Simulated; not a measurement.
Band structure of Sr2Si3Ni (P1, 6 atoms in the cell).

```
Sr2Si3Ni
1.0
    4.08263     0.00000     0.00000
   -2.04131     3.53566     0.00000
    0.00000     0.00000     9.33011
Sr Si Ni
2 3 1
Cartesian
  0.06663   2.32033   2.22263
 -0.02510   2.43256   7.17603
  1.95550   1.20754   4.57353
 -0.14923  -0.09761  -0.04202
  0.06455   0.02848   4.64825
  2.17029   1.18001   0.08179
```

Method: LDA (PW92), PAW files made with PBE (plane waves).

Settings: kpoints.mp_grid.grid = 6 6 2; hamiltonian.xc = lda; hamiltonian.pseudopotentials = {kind: paw} (the program's default PAW files); scf.occupations.method = gaussian; scf.occupations.width = 0.2 eV; kpoints.band_path.npoints = 8.

The starting cell comes from a database of computed structures (which also holds hypothetical and non-ambient phases and stackings), without a prior relaxation at this level. Its atoms were displaced at random from the sites of space group no. 187. Spin polarisation is off.

Levels in eV from the Fermi level, bands 22 to 29:
```csv
point,22,23,24,25,26,27,28,29
Γ,-1.55,-1.32,-0.42,0.48,0.70,1.33,1.56,2.15
M,-1.75,-1.37,-1.33,-0.53,-0.23,-0.06,1.85,2.16
K,-1.60,-1.46,-1.41,-1.26,0.38,1.24,2.40,2.63
A,-1.55,-1.41,-0.42,0.71,1.20,1.63,1.75,1.98
L,-1.74,-1.38,-0.98,-0.60,-0.18,-0.08,0.94,2.00
H,-1.59,-1.52,-1.36,-1.17,0.20,0.99,3.10,3.26
```

Bands cross the Fermi level along this path, so the cell is metallic at this level.

Keys are those of the program.
